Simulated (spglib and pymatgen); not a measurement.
```
CELL_PARAMETERS angstrom
      5.08656     0.00000     0.00000
      0.00000     5.80573     0.00000
     -0.32747     0.00000     5.29757
ATOMIC_POSITIONS crystal
  Er 0.00000 0.20368 0.25000
  Er 0.00000 0.79632 0.75000
  Nb 0.50000 0.68253 0.25000
  Nb 0.50000 0.31747 0.75000
  O  0.24119 0.88906 0.10514
  O  0.75881 0.11094 0.89486
  O  0.75881 0.88906 0.39486
  O  0.24119 0.11094 0.60514
  O  0.28423 0.40636 0.04050
  O  0.71577 0.59364 0.95950
  O  0.71577 0.40636 0.45950
  O  0.28423 0.59364 0.54050
```

Q: Give the reciprocal lattice vectors (with 2π) and the volume of the Brillouin zone.

A: rows in 1/Å:
```
1.2353  0.0000  0.0764
0.0000  1.0822  0.0000
0.0000  0.0000  1.1861
```

Zone volume 1.586 Å⁻³.

Q: Reduce the Γ-centred 7×6×6 Monkhorst–Pack mesh by symmetry and time reversal: how many points are left?

A: 88 of 252.

The structure is the DFT-relaxed one (GGA, GGA+U or r2SCAN) of Materials Project entry mp-756457. Analysis: spglib and pymatgen, 0.01 Å.
